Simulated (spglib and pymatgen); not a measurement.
## Sr(SbRu)$_{2}$ in I4/mmm

```cif
data_Ru4Sb4Sr2
_chemical_formula_sum 'Sr2 Sb4 Ru4'
_space_group_name_H-M_alt 'I4/mmm'
_space_group_IT_number 139
_space_group_name_Hall '-I 4 2'
_cell_length_a 4.49381
_cell_length_b 4.49381
_cell_length_c 11.44101
_cell_angle_alpha 90.000
_cell_angle_beta 90.000
_cell_angle_gamma 90.000
loop_
_atom_site_label
_atom_site_type_symbol
_atom_site_symmetry_multiplicity
_atom_site_Wyckoff_symbol
_atom_site_fract_x
_atom_site_fract_y
_atom_site_fract_z
_atom_site_occupancy
Sr1 Sr 2 a 0.00000 0.00000 0.00000 1
Sb1 Sb 4 e 0.00000 0.00000 0.36356 1
Ru1 Ru 4 d 0.00000 0.50000 0.25000 1
```

Question: Describe the stacking of atomic layers parallel to (101) and the surface mesh of an ideal cut.

Answer: Surface mesh 4.494 Å × 6.544 Å, angle 110.1°, area 27.62 Å². The stacking repeats (up to a lateral shift) every 4.183 Å. Layers (atoms within 0.1 Å grouped), per mesh:

```csv
layer,height (Å),atoms,gap to next (Å)
1,0.00,Sb,0.47
2,0.47,Ru,1.05
3,1.52,Sr,1.05
4,2.57,Ru,0.47
5,3.04,Sb,1.14
```

Structure: Materials Project mp-1070613, relaxed with DFT. Analysis: spglib and pymatgen, 0.01 Å.
